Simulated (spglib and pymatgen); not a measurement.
**Tl(CuS)2 structure problem**

This cell was written in a non-standard basis with a shifted origin.

```yaml
crystal:
  lattice:
    - [0.00000, 0.00000, -13.55523]
    - [1.87991, 1.87991, -6.77762]
    - [3.75982, 0.00000, -13.55523]
  atoms:
    - { symbol: Cu, position: [0.82437, 0.17612, 0.88327] }
    - { symbol: Cu, position: [0.32437, 0.17612, 0.88327] }
    - { symbol: S, position: [0.72236, 0.17612, 0.38327] }
    - { symbol: S, position: [0.42638, 0.17612, 0.38327] }
    - { symbol: Tl, position: [0.07437, 0.17612, 0.38327] }
```

Task: Determine the space group and list the independent atoms.

Result: Tetragonal, point group 4/mmm, Pearson symbol tI10; the primitive cell holds 5 atoms. Sites, in one of the equivalent choices of origin:

Space group I4/mmm (No. 139); a = b = 3.760 Å, c = 13.555 Å, α = β = γ = 90.00°

```
atom  site  symmetry       x       y       z
----  ----  --------  ------  ------  ------
Tl      2a     4/mmm  0.0000  0.0000  0.0000
Cu      4d      -4m2  0.0000  0.5000  0.2500
S       4e       4mm  0.0000  0.0000  0.3520
```

The structure is the DFT-relaxed one (GGA, GGA+U or r2SCAN) of Materials Project entry mp-8676. Worked out with spglib and pymatgen to 0.01 Å.
